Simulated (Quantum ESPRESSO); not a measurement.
K2NaBrO, space group P4/mmm (No. 123):

```xyz
5
Lattice="5.3687 0.0000 0.0000 0.0000 5.3687 0.0000 0.0000 0.0000 4.5245" Properties=species:S:1:pos:R:3 pbc="T T T"
Na     0.0000     0.0000     2.2622
K      2.6843     0.0000     0.0000
K      0.0000     2.6843     0.0000
Br     2.6843     2.6843     2.2622
O      0.0000     0.0000     0.0000
```
The cell was made here from a computed Materials Project entry: one of 3 K replaced by Na, cell and atoms relaxed (PBE without dispersion, pw.x of a modified build of Quantum ESPRESSO, symmetry kept). The parent is K3BrO in Pm-3m; whether this form has been observed was not checked. The swapped cell is a model, not a known phase. Stability against distortions was not tested.

```tsv
site	Wyckoff letter	site symmetry
Na	b	4/mmm
K	f	mmm
Br	d	4/mmm
O	a	4/mmm
```

Cores are frozen. Against all-electron runs on small test molecules, this scheme's |Vzz| missed by +10 % on K, −5 % on Br, −2 to +6 % on O. Na had no test against all-electron runs.

**Question.** Where does symmetry force the field gradient to vanish or to be axial, and what does the PAW reconstruction of the field gradient on a scalar-relativistic PBE ground state (Quantum ESPRESSO, JTH datasets) give?

**Answer.** 
| site | by symmetry | Vzz (a.u.) | η_Q |
|---|---|---|---|
| Na | axial, η = 0 (an axis of order 3 or more) | -0.522 | 0.00 |
| K | η is free | -0.693 | 0.18 |
| Br | axial, η = 0 (an axis of order 3 or more) | -0.286 | 0.00 |
| O | axial, η = 0 (an axis of order 3 or more) | 0.292 | 0.00 |
